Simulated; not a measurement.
A thermal frame of composition TiAl, cell Ti24Al24, held well above this temperature first [in the run: it was liquid]. Calculation: PBE (plane waves, PAW).

```json
{
  "plane_wave_cutoff": "420 eV",
  "k-points": "one point, (1/4, 1/4, 1/4)",
  "spin": "not polarised; no spin-orbit coupling"
}
```

A check of the k-sampling: on the last frame of the same run a denser mesh moved the PBE forces by 0.034 eV/Å rms, the static pressure by 0.00 GPa and the free energy by -2 meV/atom.

```xyz
48
Lattice="9.6402 0.0000 0.0000 0.0000 9.6402 0.0000 0.0000 0.0000 9.6402" Properties=species:S:1:pos:R:3:forces:R:3 pbc="T T T"
Ti    6.5939    3.7500    9.1440   1.517   1.331   0.798
Ti    7.7848   11.3190    4.8121   1.258   0.412  -2.479
Ti    8.4296    6.6266    3.9578   0.357  -0.353   0.116
Ti   -4.6039    1.8361   -0.8502  -2.514   0.409   0.764
Ti    0.6852    2.0486    4.9640   0.625  -0.388   2.594
Ti   10.6455    8.7763    5.2773  -0.399  -0.815   1.054
Ti    3.5774   10.3190   11.1309   1.501   2.359  -0.247
Ti   10.4111    1.5688    2.4810  -1.912  -0.246  -2.119
Ti    3.8190    5.4668    2.5137   0.309  -0.238  -0.202
Ti    2.9206    9.7856    4.0523   0.259   2.475  -0.547
Ti    6.1669   10.1170    1.2539   1.632  -0.350  -0.825
Ti    1.9839    4.3045    7.8805  -1.027   0.056  -1.699
Ti    5.0693    3.0742    1.7270  -1.122   0.451   0.248
Ti    4.0963    7.6277    1.2140   0.384  -0.202   1.614
Ti    6.6036    8.1657    3.3038  -2.171   0.251   0.207
Ti    8.4178    8.0236    1.0827  -0.119  -0.838  -1.447
Ti    1.0628    6.7689    2.9138   0.694  -1.061   0.672
Ti   -0.2090    4.2547    3.7785   0.814  -0.454   0.008
Ti    8.6832    1.4761    9.4838  -0.265   0.291   0.599
Ti    2.8934    6.8678    7.3304   0.989   0.178  -0.496
Ti    5.4721   -0.2886    6.2198  -1.307   0.209  -0.864
Ti   -0.9254    3.9805    6.7629  -1.075  -1.153   0.071
Ti    8.7485    6.4573    8.4233   0.040   0.229  -1.803
Ti    3.4260    4.7153    4.9269  -1.027   1.867   1.190
Al   -1.7549    8.0922    6.0754   1.362   1.102   0.336
Al    5.9204    3.8957    4.5542   0.872   0.000  -0.160
Al    5.9809    7.0302   -1.4122  -0.172  -0.542   0.062
Al    5.7546    1.1720    3.5726  -2.583  -0.442   1.438
Al    0.6082    5.8697    5.8758   1.020   0.694  -0.095
Al   12.0747    3.8152    0.7915  -0.400  -1.137   1.221
Al    6.2161    6.5239    5.5245  -2.458  -1.725  -0.196
Al   12.0606    2.9325   13.1104   2.708   1.235  -1.138
Al    1.6538   11.5260    8.9089   0.407  -1.248  -0.233
Al    1.7611   -0.7450    1.7424  -2.268  -1.333  -0.868
Al    3.7831    2.2317    5.8633  -0.497  -1.366   0.061
Al    3.5345    7.4293    4.2119   0.566  -1.021   0.968
Al    4.1623   -0.5911    8.8067  -0.681   0.156  -1.383
Al   -0.6356   -0.4730    3.2139   0.195   0.484   0.760
Al   -2.7668   -0.2119   -1.1885   0.871  -0.156   0.283
Al    1.6204    6.2313   -0.0085   0.197   1.417   1.111
Al    9.1395    4.8047   10.2536   0.166  -1.257   1.189
Al    7.5999    3.0792    2.3330   0.489  -0.676  -0.776
Al   -0.9589    0.7208    6.8504   1.448   0.542   1.399
Al    4.5908    4.1725   -2.3834   0.719   0.821  -0.393
Al    6.8158    5.7161    2.0480  -0.791  -0.509  -0.803
Al    6.4035    2.2436    6.8413   1.104   0.260  -0.464
Al   10.3736   -1.0070    8.3050   0.123   0.669   0.006
Al    4.2142    5.3800    9.4127   0.160  -0.389   0.470
```

Question: At which temperature was this frame sampled?
A. 3180 K
B. 1870 K
C. 5400 K
D. 1100 K

Answer: B, 1870 K. The rms force component is 1.06 eV/Å.
